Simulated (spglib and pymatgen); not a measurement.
Simulated powder pattern, Cu Kα, λ = 1.54184 Å (kinematic, ideal powder, no thermal factors, no anomalous dispersion; the 14 strongest lines at most, above 1 %, up to 2θ = 90°):

| 2θ (°) | I/Imax (%) |
|---|---|
| 6.74 | 100 |
| 27.25 | 43 |
| 31.30 | 44 |
| 33.55 | 33 |
| 34.26 | 8.6 |
| 41.33 | 7.5 |
| 43.72 | 15 |
| 48.18 | 19 |
| 48.67 | 11 |
| 54.25 | 6.8 |
| 56.23 | 11 |
| 58.59 | 15 |
| 65.31 | 6.5 |
| 70.51 | 5.3 |

Q: Pick the candidate that matches the pattern.
(A) Pr2Ti2S2O5, I4/mmm (No. 139), a = b = 3.8889 Å, c = 23.4148 Å, α = β = γ = 90.00°
(B) CsNaTiO3, Cmcm (No. 63), a = 6.0752 Å, b = 11.3944 Å, c = 5.6711 Å, α = β = γ = 90.00°
(C) NaPrTiO4, P4/nmm, origin choice 1 (No. 129), a = b = 3.7774 Å, c = 13.1065 Å, α = β = γ = 90.00°

A: C, NaPrTiO4, P4/nmm, origin choice 1 (No. 129), a = b = 3.7774 Å, c = 13.1065 Å, α = β = γ = 90.00°

Other candidates: CsNaTiO3, DFT-relaxed, Materials Project mp-560791; Pr2Ti2S2O5, DFT-relaxed, Materials Project mp-552963.

Coordinates from mp-1104533 of the Materials Project (computed, not measured). (spglib and pymatgen; tolerance 0.01 Å.)
